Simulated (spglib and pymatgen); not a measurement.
The cell below is in an arbitrary setting: basis, origin, orientation and order of atoms are not standard.

```cif
data_N2O8Y2
_chemical_formula_sum 'N2 O8 Y2'
_space_group_name_H-M_alt 'P 1'
_space_group_IT_number 1
_cell_length_a 3.95588
_cell_length_b 10.84283
_cell_length_c 5.51138
_cell_angle_alpha 104.723
_cell_angle_beta 45.845
_cell_angle_gamma 111.398
loop_
_space_group_symop_operation_xyz
  'x, y, z'
loop_
_atom_site_label
_atom_site_type_symbol
_atom_site_fract_x
_atom_site_fract_y
_atom_site_fract_z
_atom_site_occupancy
N1 N 0.83114 0.19443 0.77299 1
N2 N 0.16756 0.53085 0.27299 1
O1 O 0.16923 0.29354 0.65350 1
O2 O 0.25309 0.86264 0.14612 1
O3 O 0.08272 0.58941 0.14689 1
O4 O 0.25309 0.86264 0.64612 1
O5 O 0.30743 0.43174 0.15350 1
O6 O 0.62918 0.13587 0.64689 1
O7 O 0.08272 0.58941 0.54249 1
O8 O 0.62918 0.13587 0.04249 1
Y1 Y 0.66259 0.74982 0.63496 1
Y2 Y 0.88823 0.97546 0.13496 1
```

### Question
Reduce this cell to its standard setting and name the space group.

### Answer
Orthorhombic, point group mm2, Pearson symbol oS24; the primitive cell holds 12 atoms. Sites, in one of the equivalent choices of origin:

Space group Aem2 (No. 39); a = 10.095 Å, b = 5.511 Å, c = 5.676 Å, α = 90.00°, β = 90.00°, γ = 90.00°

| atom | site | symmetry | x | y | z |
|---|---|---|---|---|---|
| Y | 4c | .m. | 0.1128 | 0.2500 | 0.5490 |
| N | 4c | .m. | 0.6682 | 0.2500 | 0.4110 |
| O | 4a | ..2 | 0.0000 | 0.0000 | 0.2879 |
| O | 4c | .m. | 0.4309 | 0.2500 | 0.0305 |
| O | 8d | 1 | 0.7268 | 0.0522 | 0.3393 |

Structure: Materials Project mp-1216049, relaxed with DFT. Analysis: spglib and pymatgen, 0.01 Å.
